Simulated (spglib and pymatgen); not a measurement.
A powder of Ni3Se2 is trigonal.

Simulated powder pattern, Cu Kα, λ = 1.54184 Å (kinematic, ideal powder, no thermal factors, no anomalous dispersion; the 18 strongest lines at most, above 1 %, up to 2θ = 90°):

```json
[
 {"2θ (°)": "21.12", "I/Imax (%)": "34"},
 {"2θ (°)": "29.86", "I/Imax (%)": "99"},
 {"2θ (°)": "30.24", "I/Imax (%)": "30"},
 {"2θ (°)": "36.86", "I/Imax (%)": "12"},
 {"2θ (°)": "37.50", "I/Imax (%)": "33"},
 {"2θ (°)": "43.01", "I/Imax (%)": "69"},
 {"2θ (°)": "48.14", "I/Imax (%)": "46"},
 {"2θ (°)": "48.65", "I/Imax (%)": "34"},
 {"2θ (°)": "53.00", "I/Imax (%)": "35"},
 {"2θ (°)": "53.24", "I/Imax (%)": "100"},
 {"2θ (°)": "53.95", "I/Imax (%)": "35"},
 {"2θ (°)": "71.16", "I/Imax (%)": "15"},
 {"2θ (°)": "74.39", "I/Imax (%)": "8.4"},
 {"2θ (°)": "83.32", "I/Imax (%)": "10"},
 {"2θ (°)": "85.94", "I/Imax (%)": "19"},
 {"2θ (°)": "86.13", "I/Imax (%)": "23"},
 {"2θ (°)": "86.70", "I/Imax (%)": "17"},
 {"2θ (°)": "87.66", "I/Imax (%)": "21"}
]
```

Problem. Assign Miller indices and find the cell.

Solution. Centring R, a = 5.9849 Å, b = 5.9849 Å, c = 7.1958 Å, α = 90.00°, β = 90.00°, γ = 120.00°. Lines: 21.12° (1 0 -1 1), 29.86° (1 1 -2 0), 30.24° (0 1 -1 2), 36.86° (0 2 -2 1), 37.50° (0003), 43.01° (2 0 -2 2), 48.14° (2 1 -3 1), 48.65° (1 1 -2 3), 53.00° (3 0 -3 0), 53.24° (1 2 -3 2), 53.95° (1 0 -1 4), 71.16° (2 1 -3 4), 74.39° (4 0 -4 1), 83.32° (1 2 -3 5), 85.94° (4 1 -5 0), 86.13° (2 3 -5 2), 86.70° (1 3 -4 4), 87.66° (1 1 -2 6). The structure behind the pattern has space group R32, hexagonal axes (No. 155); the lines alone need not fix it.

Coordinates from mp-2056 of the Materials Project (computed, not measured). Worked out with spglib and pymatgen to 0.01 Å.
